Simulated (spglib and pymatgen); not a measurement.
## RbEuS2 in R-3m

Space group R-3m, hexagonal axes (No. 166); a = b = 4.2310 Å, c = 22.7112 Å, α = β = 90.00°, γ = 120.00°

```csv
atom,site,symmetry,x,y,z
Rb,3a,-3m,0.0000,0.0000,0.0000
Eu,3b,-3m,0.0000,0.0000,0.5000
S,6c,3m,0.0000,0.0000,0.2314
```

**Question.** Describe the stacking of atomic layers parallel to (012) and the surface mesh of an ideal cut.

**Answer.** Surface mesh 4.231 Å × 7.955 Å, angle 90.0°, area 33.66 Å². The stacking repeats (up to a lateral shift) every 3.487 Å. Layers (atoms within 0.1 Å grouped), per mesh:

```tsv
layer	height (Å)	atoms	gap to next (Å)
1	0.00	S	0.26
2	0.26	S	1.61
3	1.87	Eu Rb	1.61
```

Coordinates from mp-20584 of the Materials Project (computed, not measured). Analysis: spglib and pymatgen, 0.01 Å.
